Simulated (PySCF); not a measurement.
Gas-phase reaction: SnH₄ + 2 Cl₂ = SnCl₄ + 4 H

Computed with PySCF and rigid-rotor harmonic-oscillator thermochemistry at 1 bar. † marks an energy on the PBE0/def2-TZVP geometry and frequencies. MP2 freezes the core. Open shells (unrestricted): H (multiplicity 2); the rest are closed-shell singlets. Sn: scalar-relativistic def2 core potential, no spin-orbit coupling. MP2 isn't extrapolated to the basis-set limit.

BLYP/def2-TZVP† gives ΔH°(298 K) = 273 kJ.

**Question.** What do PBE0/def2-SVP†, MP2/def2-TZVPP†, HF/def2-TZVP† give?

**Answer.** PBE0/def2-SVP†: 169 kJ; MP2/def2-TZVPP†: 137 kJ; HF/def2-TZVP†: -7 kJ. For scale, ΔH°(298 K) is 273 kJ at this level, 225 kJ at ωB97M-V/def2-TZVP†, and runs from -7 to 558 kJ over the 18 levels computed.
